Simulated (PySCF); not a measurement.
Gas-phase reaction: CH₂NH + 5 HCN ⇌ 3 N₂ + 2 C₃H₄ (allene)

Computed with PySCF and rigid-rotor harmonic-oscillator thermochemistry at 1 bar. † marks an energy on the PBE0/def2-TZVP geometry and frequencies; other levels use their own. MP2 and CCSD(T) freeze the core. All species are closed-shell singlets. CH₂NH: computed as isolated molecules; such fragments, hydroxides, amides, oligomers or adducts are transient or little studied in the gas. MP2 isn't extrapolated to the basis-set limit; its ΔH°(298 K) is -344.4 kJ in def2-SVP and -337.4 kJ in def2-TZVPP. CCSD(T) isn't extrapolated to the basis-set limit; its ΔH°(298 K) is -368.3 kJ in def2-SVP and -359.0 kJ in def2-TZVPP. The harmonic model lacks anharmonicity and excited electronic states, which grow with temperature; levels with a mode under 35 cm⁻¹ are left out.

| level | ΔE electronic, kJ | ΔH°(298 K), kJ | ΔS°(298 K), J/K | ΔG°(1800 K), kJ |
|---|---|---|---|---|
| BLYP/def2-TZVP† | -353 | -345 | -174 | -29 |
| CCSD(T)/def2-TZVPP† | -367 | -359 | -174 | -43 |
| MP2/def2-SVP† | -352 | -344 | -174 | -29 |
| PBE/def2-SVP | -416 | -409 | -173 | -94 |
| LDA/def2-TZVP† | -442 | -434 | -174 | -118 |
ΔH° is lowest at LDA/def2-TZVP† and highest at MP2/def2-SVP†. No reference value is set beside these.
